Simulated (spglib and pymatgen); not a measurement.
**Tb7RhI12: a form to analyse**

A powder of Tb₇RhI₁₂ is trigonal.

Simulated powder pattern, Cu Kα, λ = 1.54184 Å (kinematic, ideal powder, no thermal factors, no anomalous dispersion; the 18 strongest lines at most, above 1 %, up to 2θ = 90°):

| 2θ (°) | I/Imax (%) |
|---|---|
| 10.40 | 11 |
| 11.31 | 28 |
| 19.14 | 4.3 |
| 25.06 | 11 |
| 27.01 | 7.3 |
| 28.84 | 100 |
| 29.88 | 4.2 |
| 33.16 | 7.1 |
| 36.02 | 4.5 |
| 40.85 | 35 |
| 41.62 | 35 |
| 50.10 | 4.9 |
| 51.43 | 17 |
| 59.74 | 11 |
| 67.11 | 12 |
| 68.22 | 13 |
| 75.43 | 8.8 |
| 75.96 | 4.6 |

Task: What lattice and cell parameters give these lines?

Result: Centring R, a = b = 15.6463 Å, c = 10.9241 Å, α = β = 90.00°, γ = 120.00°. Lines: 10.40° (1 0 -1 1), 11.31° (1 1 -2 0), 19.14° (2 1 -3 1)+(3 -1 -2 1), 25.06° (1 3 -4 1)+(4 -3 -1 1), 27.01° (2 -1 -1 3)+(1 1 -2 3), 28.84° (4 -1 -3 2)+(3 1 -4 2), 29.88° (3 2 -5 1)+(5 -2 -3 1), 33.16° (2 3 -5 2)+(5 -3 -2 2), 36.02° (2 4 -6 1)+(6 -4 -2 1), 40.85° (1 3 -4 4)+(4 -3 -1 4), 41.62° (5 2 -7 0)+(2 5 -7 0), 50.10° (0006), 51.43° (2 6 -8 2)+(8 -6 -2 2), 59.74° (8 -2 -6 4)+(6 2 -8 4), 67.11° (5 2 -7 6)+(7 -5 -2 6), 68.22° (9 1 -10 2)+(11 -6 -5 2), 75.43° (6 5 -11 4)+(10 -9 -1 4), 75.96° (3 9 -12 0)+(9 3 -12 0). The structure behind the pattern has space group R-3, hexagonal axes (No. 148); the lines alone need not fix it.

Coordinates from mp-1190279 of the Materials Project (computed, not measured). Analysis: spglib and pymatgen, 0.01 Å.
